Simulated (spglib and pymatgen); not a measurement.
```yaml
crystal:
  lattice:
    - [-2.07600, 2.07600, 4.31568]
    - [2.07600, -2.07600, 4.31568]
    - [2.07600, 2.07600, -4.31568]
  atoms:
    - { symbol: Cd, position: [0.75000, 0.25000, 0.50000] }
    - { symbol: Cd, position: [0.25000, 0.75000, 0.50000] }
    - { symbol: Cd, position: [0.50000, 0.50000, 0.00000] }
    - { symbol: Pt, position: [0.00000, 0.00000, 0.00000] }
```

Q: Compute the reciprocal basis b1, b2, b3 (a_i·b_j = 2π δ_ij).

A: rows in 1/Å:
```
0.0000  1.5133  0.7279
1.5133  0.0000  0.7279
1.5133  1.5133  0.0000
```

Zone volume 3.334 Å⁻³.

Q: Reduce the Γ-centred 16×16×16 Monkhorst–Pack mesh by symmetry and time reversal: how many points are left?

A: 349 of 4096.

The structure is the DFT-relaxed one (GGA, GGA+U or r2SCAN) of Materials Project entry mp-1183641. Worked out with spglib and pymatgen to 0.01 Å.
